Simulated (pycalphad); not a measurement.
Effect of Zn content in Mg-Cu-Zn

Computed with pycalphad from the COST 507 light-alloy database (1999), at 1 atm. The data set is of 1999 and partly superseded. Amounts are mole fractions of atoms.

```
alloy                       liquidus (°C)  first solid  solidus (°C)                         phases at 277 °C
--------------------------  -------------  -----------  ------------  ---------------------------------------
Mg-2.161Cu-0.4499Zn (wt.%)            641       HCP_A3           470                  HCP_A3 0.97, CUMG2 0.03
Mg-2.142Cu-1.81Zn (wt.%)              638       HCP_A3           440  HCP_A3 0.97, LAVES_C15 0.01, CUMG2 0.01
Mg-2.118Cu-3.58Zn (wt.%)              632       HCP_A3           444              HCP_A3 0.97, LAVES_C15 0.03
Mg-2.095Cu-5.31Zn (wt.%)              ___       HCP_A3           ___              HCP_A3 0.97, LAVES_C15 0.03
```

Task: Some entries are withheld; supply them.

Result: 
- Mg-2.095Cu-5.31Zn (wt.%), liquidus (°C): 627
- Mg-2.095Cu-5.31Zn (wt.%), solidus (°C): 448

Database names, with the compositions (at.%) that they take in these runs: CUMG2: Mg 67 Cu 33; LAVES_C15: Zn 32-45 Mg 33 Cu 22-34. HCP_A3 is hcp.
